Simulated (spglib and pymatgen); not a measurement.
**Cs₄Fe(MoO₄)₃: one structure**

Space group Cc (No. 9); a = 6.380 Å, b = 11.065 Å, c = 24.815 Å, α = γ = 90.00°, β = 90.26°

```json
[
 {"atom": "Cs", "site": "4a", "symmetry": "1", "x": "0.0006", "y": "0.3333", "z": "0.1592"},
 {"atom": "Cs", "site": "4a", "symmetry": "1", "x": "0.0001", "y": "0.3335", "z": "0.3376"},
 {"atom": "Cs", "site": "4a", "symmetry": "1", "x": "0.0000", "y": "0.6666", "z": "0.0321"},
 {"atom": "Cs", "site": "4a", "symmetry": "1", "x": "0.0000", "y": "0.6667", "z": "0.4712"},
 {"atom": "Fe", "site": "4a", "symmetry": "1", "x": "0.4943", "y": "0.5025", "z": "0.2506"},
 {"atom": "Mo", "site": "4a", "symmetry": "1", "x": "0.0005", "y": "0.0002", "z": "0.5938"},
 {"atom": "Mo", "site": "4a", "symmetry": "1", "x": "0.4999", "y": "0.5002", "z": "0.4065"},
 {"atom": "Mo", "site": "4a", "symmetry": "1", "x": "0.0004", "y": "0.6662", "z": "0.2286"},
 {"atom": "O", "site": "4a", "symmetry": "1", "x": "0.0030", "y": "0.1517", "z": "0.0689"},
 {"atom": "O", "site": "4a", "symmetry": "1", "x": "0.2704", "y": "0.4258", "z": "0.0687"},
 {"atom": "O", "site": "4a", "symmetry": "1", "x": "0.2260", "y": "0.0776", "z": "0.5688"},
 {"atom": "O", "site": "4a", "symmetry": "1", "x": "0.0033", "y": "0.1528", "z": "0.4303"},
 {"atom": "O", "site": "4a", "symmetry": "1", "x": "0.2691", "y": "0.4254", "z": "0.4302"},
 {"atom": "O", "site": "4a", "symmetry": "1", "x": "0.2276", "y": "0.0782", "z": "0.9302"},
 {"atom": "O", "site": "4a", "symmetry": "1", "x": "0.0018", "y": "0.0014", "z": "0.6677"},
 {"atom": "O", "site": "4a", "symmetry": "1", "x": "0.4990", "y": "0.5008", "z": "0.3329"},
 {"atom": "O", "site": "4a", "symmetry": "1", "x": "0.0003", "y": "0.6663", "z": "0.1575"},
 {"atom": "O", "site": "4a", "symmetry": "1", "x": "0.2677", "y": "0.6397", "z": "0.2524"},
 {"atom": "O", "site": "4a", "symmetry": "1", "x": "0.4079", "y": "0.3123", "z": "0.2515"},
 {"atom": "O", "site": "4a", "symmetry": "1", "x": "0.3279", "y": "0.0470", "z": "0.2517"}
]
```

Problem. Treat the ions as point charges Cs +1, Fe +2, Mo +6, O -2: what are the Madelung potentials and the lattice sum per formula unit?

Solution. Ewald energy -869.20 eV per Cs4Fe(MoO4)3 (-83865 kJ/mol). Potentials: Cs (4a at 0.001, 0.333, 0.159) -8.48 V, Cs (4a at 0.000, 0.333, 0.338) -9.02 V, Cs (4a at 0.000, 0.667, 0.032) -13.24 V, Cs (4a at 0.000, 0.667, 0.471) -12.25 V, Fe (4a) -24.48 V, Mo (4a at 0.000, 0.000, 0.594) -57.92 V, Mo (4a at 0.500, 0.500, 0.406) -57.43 V, Mo (4a at 0.000, 0.666, 0.229) -54.58 V, O (4a at 0.003, 0.152, 0.069) 23.80 V, O (4a at 0.270, 0.426, 0.069) 23.78 V, O (4a at 0.226, 0.078, 0.569) 23.83 V, O (4a at 0.003, 0.153, 0.430) 24.44 V, O (4a at 0.269, 0.425, 0.430) 24.41 V, O (4a at 0.228, 0.078, 0.930) 24.44 V, O (4a at 0.002, 0.001, 0.668) 27.93 V, O (4a at 0.499, 0.501, 0.333) 27.22 V, O (4a at 0.000, 0.666, 0.157) 27.61 V, O (4a at 0.268, 0.640, 0.252) 28.75 V, O (4a at 0.408, 0.312, 0.251) 28.62 V, O (4a at 0.328, 0.047, 0.252) 28.61 V (zero of potential: the cell average). This is the point-charge term alone, without repulsion, polarisation or covalency.

The structure is the DFT-relaxed one (GGA, GGA+U or r2SCAN) of Materials Project entry mp-1226269. Worked out with spglib and pymatgen to 0.01 Å.
